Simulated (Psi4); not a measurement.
Approach curve of the dimer C3H12Si3 ··· H2 (SMILES C1[SiH2]C[SiH2]C[SiH2]1 and [H][H]). Monomers: optimised at B3LYP-D3(BJ) (def2-SVP and def2-TZVP), held rigid. Orientation: lowest of the rigid-body minima from ten starts at GFN2-xTB. Only R, the distance of the centres of mass, is varied, so the lowest point isn't the relaxed dimer.

Calculation: SAPT0/jun-cc-pVDZ, frozen core (Psi4).

Components in kcal/mol:

| R / Å | electrostatics | exchange | induction | dispersion | total |
|---|---|---|---|---|---|
| 4.52 | -0.45 | 3.08 | -0.43 | -1.19 | 1.00 |
| 4.73 | -0.21 | 1.66 | -0.22 | -0.84 | 0.39 |
| 4.94 | -0.09 | 0.88 | -0.12 | -0.60 | 0.07 |
| 5.11 | -0.04 | 0.52 | -0.07 | -0.46 | -0.05 |
| 5.31 | -0.02 | 0.28 | -0.04 | -0.34 | -0.11 |
| 5.61 | 0.00 | 0.11 | -0.01 | -0.22 | -0.13 |
| 5.97 | 0.00 | 0.03 | 0.00 | -0.14 | -0.11 |
| 6.43 | 0.00 | 0.01 | 0.00 | -0.08 | -0.07 |
| 7.14 | 0.00 | 0.00 | 0.00 | -0.04 | -0.04 |
| 8.17 | 0.00 | 0.00 | 0.00 | -0.01 | -0.02 |
| 9.44 | 0.00 | 0.00 | 0.00 | -0.01 | -0.01 |
